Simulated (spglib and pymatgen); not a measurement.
Space group P6₃/mmc (No. 194); a = b = 8.7978 Å, c = 8.9676 Å, α = β = 90.00°, γ = 120.00°

| atom | site | symmetry | x | y | z |
|---|---|---|---|---|---|
| Y | 6h | mm2 | 0.1883 | 0.3767 | 0.2500 |
| Zn | 2a | -3m. | 0.0000 | 0.0000 | 0.0000 |
| Zn | 4f | 3m. | 0.3333 | 0.6667 | 0.0133 |
| Zn | 6g | .2/m. | 0.5000 | 0.5000 | 0.5000 |
| Zn | 6h | mm2 | 0.5684 | 0.1368 | 0.2500 |
| Zn | 12k | .m. | 0.3230 | 0.1615 | 0.0925 |

Task: Do the factor-group analysis of the Γ-point phonons.

Result: Point group 6/mmm, 36 atoms in the primitive cell, 108 modes. Γ = 5A1g + 3A2g + 5B1g + B2g + 6E1g + 8E2g + 2A1u + 8A2u + 4B1u + 8B2u + 12E1u + 10E2u. Acoustic: A2u + E1u. IR active: 7A2u + 11E1u. Raman active: 5A1g + 6E1g + 8E2g. Silent: 3A2g + 5B1g + B2g + 2A1u + 4B1u + 8B2u + 10E2u. (Labels as in phonopy's character tables, standard setting.)

Structure: Materials Project mp-1202791, relaxed with DFT. Analysis: spglib and pymatgen, 0.01 Å.
